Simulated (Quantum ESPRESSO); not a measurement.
## K2LiBiCl6 (Fm-3m) under strain

```yaml
crystal:
  lattice:
    - [0.00000, 5.27490, 5.27490]
    - [5.27490, 0.00000, 5.27490]
    - [5.27490, 5.27490, 0.00000]
  atoms:
    - { symbol: K, position: [0.75000, 0.75000, 0.75000] }
    - { symbol: K, position: [0.25000, 0.25000, 0.25000] }
    - { symbol: Li, position: [0.50000, 0.50000, 0.50000] }
    - { symbol: Bi, position: [0.00000, 0.00000, 0.00000] }
    - { symbol: Cl, position: [0.74348, 0.25652, 0.25652] }
    - { symbol: Cl, position: [0.25652, 0.74348, 0.74348] }
    - { symbol: Cl, position: [0.25652, 0.74348, 0.25652] }
    - { symbol: Cl, position: [0.74348, 0.25652, 0.74348] }
    - { symbol: Cl, position: [0.25652, 0.25652, 0.74348] }
    - { symbol: Cl, position: [0.74348, 0.74348, 0.25652] }
```
The cell comes from the Materials Project (a computed structure). It is K2LiBiCl6 in Fm-3m; whether this form has been observed was not checked. Stability against distortions was not tested.

Isotropic strain: all lattice vectors are scaled together, so the volume changes by about three times as much; fractional positions kept.

Method: field gradients by a PBE PAW density (pw.x of a modified build of Quantum ESPRESSO, JTH datasets) with the all-electron reconstruction of Petrilli and co-workers, 25 Ha, k-mesh 4×4×4 through Γ. Values are those of the named site's first atom. Cores are frozen. Against all-electron runs on small test molecules, this scheme's |Vzz| missed by +10 % on K, +6 % on Li, −3 to −9 % on Cl. Bi had no test against all-electron runs. Spin–orbit coupling is left out, a limit on Bi.

```json
[
 {"lattice scale factor": "0.98", "Vzz Cl (a.u.)": "0.933"},
 {"lattice scale factor": "1", "Vzz Cl (a.u.)": "1.009"},
 {"lattice scale factor": "1.02", "Vzz Cl (a.u.)": "1.082"}
]
```
